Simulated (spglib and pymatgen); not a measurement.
# V2Cu3Sb4 structure problem

A powder of V$_{2}$Cu$_{3}$Sb$_{4}$ is hexagonal.

Simulated powder pattern, Mo Kα, λ = 0.71073 Å (kinematic, ideal powder, no thermal factors, no anomalous dispersion; the 18 strongest lines at most, above 1 %, up to 2θ = 45°):

```
2θ (°)  I/Imax (%)
------  ----------
13.41          100
14.56          6.3
15.35          6.6
18.92           81
19.10           86
23.41           20
24.60          9.6
25.67           17
27.02           27
30.39           17
30.99          7.0
32.19          7.8
33.30           25
33.40           14
36.66           22
37.70          8.5
38.76          7.7
43.47          9.3
```

**Question.** Index the lines and give the lattice centring and cell parameters.

**Answer.** Centring P, a = 8.567 Å, b = 8.567 Å, c = 5.320 Å, α = 90.00°, β = 90.00°, γ = 120.00°. Lines: 13.41° (2 0 -2 1), 14.56° (2 1 -3 0), 15.35° (0002), 18.92° (2 0 -2 2), 19.10° (2 2 -4 0), 23.41° (4 0 -4 1), 24.60° (2 2 -4 2), 25.67° (2 0 -2 3), 27.02° (4 0 -4 2), 30.39° (4 2 -6 1), 30.99° (0004), 32.19° (4 0 -4 3), 33.30° (4 2 -6 2), 33.40° (6 0 -6 0), 36.66° (2 2 -4 4), 37.70° (4 2 -6 3), 38.76° (4 4 -8 0), 43.47° (6 2 -8 2). The structure behind the pattern has space group P6₃/mmc (No. 194); the lines alone need not fix it.

Structure: Materials Project mp-1188322, relaxed with DFT. By spglib and pymatgen, symprec 0.01 Å.
